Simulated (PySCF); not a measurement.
Gas-phase reaction: 2 CH2F + 3 C4H8 (isobutene) ⇌ 2 CF + 4 C3H7 (n-propyl)

Method: PySCF energies plus ideal-gas RRHO corrections (1 bar). † marks an energy on the PBE0/def2-TZVP geometry and frequencies; other levels use their own. MP2 freezes the core. Open shells (unrestricted): CH2F (multiplicity 2), CF (multiplicity 2), C3H7 (n-propyl) (multiplicity 2); the rest are closed-shell singlets. Spin-orbit splitting is ignored; it lowers the true energy and changes the entropy of CF. CH2F: computed as isolated molecules; such fragments, hydroxides, amides, oligomers or adducts are transient or little studied in the gas. MP2 isn't extrapolated to the basis-set limit.

MP2/def2-SVP† gives ΔH°(298 K) = 1016 kJ.

Question: What do LDA/def2-TZVP†, BLYP/def2-TZVP†, PBE0/def2-TZVP give?

Answer: LDA/def2-TZVP†: 1147 kJ; BLYP/def2-TZVP†: 965 kJ; PBE0/def2-TZVP: 973 kJ. For scale, ΔH°(298 K) is 1016 kJ at this level, 987 kJ at ωB97M-V/def2-TZVP†, and runs from 668 to 1345 kJ over the 19 levels computed.
